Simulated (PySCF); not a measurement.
Gas-phase reaction: 2 SnF3 + 2 HF ⇌ 2 SnHF3 + F2

Method: PySCF energies plus ideal-gas RRHO corrections (1 bar). † marks an energy on the PBE0/def2-TZVP geometry and frequencies. CCSD(T) freezes the core. Open shells (unrestricted): SnF3 (multiplicity 2); the rest are closed-shell singlets. Sn: scalar-relativistic def2 core potential, no spin-orbit coupling. SnF3, SnHF3: computed as isolated molecules; such fragments, hydroxides, amides, oligomers or adducts are transient or little studied in the gas. CCSD(T) isn't extrapolated to the basis-set limit.

BLYP/def2-TZVP† gives ΔH°(298 K) = 373 kJ.

What do CCSD(T)/def2-TZVPP†, LDA/def2-TZVP†, HF/def2-TZVP† give?

CCSD(T)/def2-TZVPP†: 345 kJ; LDA/def2-TZVP†: 336 kJ; HF/def2-TZVP†: 425 kJ. For scale, ΔH°(298 K) is 373 kJ at this level, 346 kJ at ωB97M-V/def2-TZVP†, and runs from 317 to 425 kJ over the 17 levels computed.
